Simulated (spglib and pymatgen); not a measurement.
# Ba$_{2}$MnV$_{2}$HO$_{9}$: one structure

The cell below is in an arbitrary setting: basis, origin, orientation and order of atoms are not standard.

```cif
data_H2Ba4Mn2O18V4
_chemical_formula_sum 'Ba4 H2 Mn2 O18 V4'
_space_group_name_H-M_alt 'P 1'
_space_group_IT_number 1
_cell_length_a 15.58242
_cell_length_b 6.33034
_cell_length_c 8.00093
_cell_angle_alpha 90.000
_cell_angle_beta 137.142
_cell_angle_gamma 66.031
loop_
_space_group_symop_operation_xyz
  'x, y, z'
loop_
_atom_site_label
_atom_site_type_symbol
_atom_site_fract_x
_atom_site_fract_y
_atom_site_fract_z
_atom_site_occupancy
Ba1 Ba 0.54669 0.92181 0.95921 1
Ba2 Ba 0.36889 0.59961 0.42841 1
Ba3 Ba 0.19719 0.77131 0.66381 1
Ba4 Ba 0.71839 0.75011 0.72381 1
H1 H 0.97119 0.99731 0.96351 1
H2 H 0.94439 0.52411 0.42411 1
Mn1 Mn 0.95779 0.26071 0.69381 1
Mn2 Mn 0.95779 0.76071 0.69381 1
O1 O 0.02089 0.94761 0.92011 1
O2 O 0.74329 0.46291 0.47631 1
O3 O 0.74329 0.98751 0.47631 1
O4 O 0.66079 0.52721 0.89161 1
O5 O 0.25479 0.43321 0.49601 1
O6 O 0.89469 0.57381 0.46751 1
O7 O 0.51109 0.45741 0.32311 1
O8 O 0.17229 0.05851 0.91131 1
O9 O 0.00929 0.45921 0.31181 1
O10 O 0.25479 0.99421 0.49601 1
O11 O 0.50409 0.46441 0.97261 1
O12 O 0.00969 0.45881 0.95811 1
O13 O 0.90589 0.06261 0.42951 1
O14 O 0.66079 0.08821 0.89161 1
O15 O 0.17229 0.53391 0.91131 1
O16 O 0.40449 0.06401 0.06451 1
O17 O 0.90629 0.06221 0.07581 1
O18 O 0.41149 0.05701 0.41501 1
V1 V 0.62679 0.34171 0.31571 1
V2 V 0.78319 0.18531 0.07171 1
V3 V 0.28879 0.17971 0.07191 1
V4 V 0.13239 0.33611 0.31591 1
```

Find the space group, the conventional cell and the occupied Wyckoff positions.

Monoclinic, point group 2/m, Pearson symbol mP30; the primitive cell holds 30 atoms. Sites, in one of the equivalent choices of origin:

Space group P2₁/m (No. 11); a = 8.0009 Å, b = 6.3303 Å, c = 9.1636 Å, α = γ = 90.00°, β = 111.92°

```tsv
atom	site	symmetry	x	y	z
Ba	2e	m	0.3235	0.2500	0.4111
Ba	2e	m	0.7306	0.2500	0.2394
Mn	2a	-1	0.0000	0.0000	0.0000
V	2e	m	0.0471	0.7500	0.3310
V	2e	m	0.4475	0.7500	0.1746
H	2e	m	0.2563	0.2500	0.0134
O	4f	1	0.0030	0.5123	0.2145
O	4f	1	0.4948	0.0305	0.7030
O	2e	m	0.2124	0.7500	0.0519
O	2e	m	0.2675	0.7500	0.4537
O	2e	m	0.1632	0.2500	0.0631
O	2e	m	0.0760	0.2500	0.5533
O	2e	m	0.5665	0.7500	0.0515
```

Structure: Materials Project mp-1192656, relaxed with DFT. Analysis: spglib and pymatgen, 0.01 Å.
